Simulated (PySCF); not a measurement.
Gas-phase reaction: 4 GaH3 + Cl2 + 2 GaCl2 = 6 GaH2Cl

Computed with PySCF (xtb for GFN2) and rigid-rotor harmonic-oscillator thermochemistry at 1 bar. † marks an energy on the PBE0/def2-TZVP geometry and frequencies; other levels use their own. MP2 and CCSD(T) freeze the core. 6-31G* has spherical d functions here. Open shells (unrestricted): GaCl2 (multiplicity 2); the rest are closed-shell singlets. GFN2 has no spin-polarisation term. B3LYP is the form with VWN-RPA correlation. Ga: all electrons, no relativistic terms. GaH3, GaCl2, GaH2Cl: computed as isolated molecules; such fragments, hydroxides, amides, oligomers or adducts are transient or little studied in the gas. MP2 isn't extrapolated to the basis-set limit. CCSD(T) isn't extrapolated to the basis-set limit.

```
level                ΔH°(298 K), kJ
-------------------  --------------
B3LYP/def2-TZVP†               -623
CCSD(T)/def2-TZVPP†            -674
GFN2-xTB                       -671
HF/6-31G*                         ?
HF/def2-TZVP†                     ?
MP2/def2-TZVPP†                -695
PBE/def2-SVP                      ?
PBE0/def2-QZVP†                   ?
LDA/def2-TZVP†                 -665
ωB97M-V/def2-TZVP†             -657
```

### Question
What belongs in the gaps?

### Answer

- HF/6-31G*, ΔH°(298 K), kJ: -641
- HF/def2-TZVP†, ΔH°(298 K), kJ: -627
- PBE/def2-SVP, ΔH°(298 K), kJ: -642
- PBE0/def2-QZVP†, ΔH°(298 K), kJ: -643
